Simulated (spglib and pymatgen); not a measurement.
A powder of ReCl₆ is trigonal.

Simulated powder pattern, Cu Kα, λ = 1.54184 Å (kinematic, ideal powder, no thermal factors, no anomalous dispersion; the 18 strongest lines at most, above 1 %, up to 2θ = 90°):

```json
[
 {"2θ (°)": "15.96", "I/Imax (%)": "42"},
 {"2θ (°)": "17.62", "I/Imax (%)": "100"},
 {"2θ (°)": "19.91", "I/Imax (%)": "74"},
 {"2θ (°)": "27.28", "I/Imax (%)": "25"},
 {"2θ (°)": "31.76", "I/Imax (%)": "17"},
 {"2θ (°)": "33.54", "I/Imax (%)": "65"},
 {"2θ (°)": "34.40", "I/Imax (%)": "12"},
 {"2θ (°)": "35.68", "I/Imax (%)": "11"},
 {"2θ (°)": "40.46", "I/Imax (%)": "14"},
 {"2θ (°)": "43.75", "I/Imax (%)": "11"},
 {"2θ (°)": "44.12", "I/Imax (%)": "39"},
 {"2θ (°)": "45.80", "I/Imax (%)": "13"},
 {"2θ (°)": "46.81", "I/Imax (%)": "14"},
 {"2θ (°)": "50.73", "I/Imax (%)": "12"},
 {"2θ (°)": "51.96", "I/Imax (%)": "20"},
 {"2θ (°)": "53.53", "I/Imax (%)": "11"},
 {"2θ (°)": "54.71", "I/Imax (%)": "10"},
 {"2θ (°)": "58.33", "I/Imax (%)": "14"}
]
```

Question: Index the lines and give the lattice centring and cell parameters.

Answer: Centring R, a = b = 6.096 Å, c = 16.656 Å, α = β = 90.00°, γ = 120.00°. Lines: 15.96° (0003), 17.62° (1 0 -1 1), 19.91° (0 1 -1 2), 27.28° (1 0 -1 4), 31.76° (0 1 -1 5), 33.54° (1 1 -2 3), 34.40° (0 2 -2 1), 35.68° (2 0 -2 2), 40.46° (0 2 -2 4), 43.75° (2 0 -2 5), 44.12° (1 1 -2 6)+(2 -1 -1 6), 45.80° (2 1 -3 1)+(3 -1 -2 1), 46.81° (1 2 -3 2)+(3 -2 -1 2), 50.73° (2 1 -3 4)+(3 -1 -2 4), 51.96° (3 0 -3 0), 53.53° (1 2 -3 5)+(3 -2 -1 5), 54.71° (0 3 -3 3)+(3 0 -3 3), 58.33° (2 -1 -1 9)+(1 1 -2 9). The structure behind the pattern has space group R-3, hexagonal axes (No. 148); the lines alone need not fix it.

The structure is the DFT-relaxed one (GGA, GGA+U or r2SCAN) of Materials Project entry mp-1078114. Analysis: spglib and pymatgen, 0.01 Å.
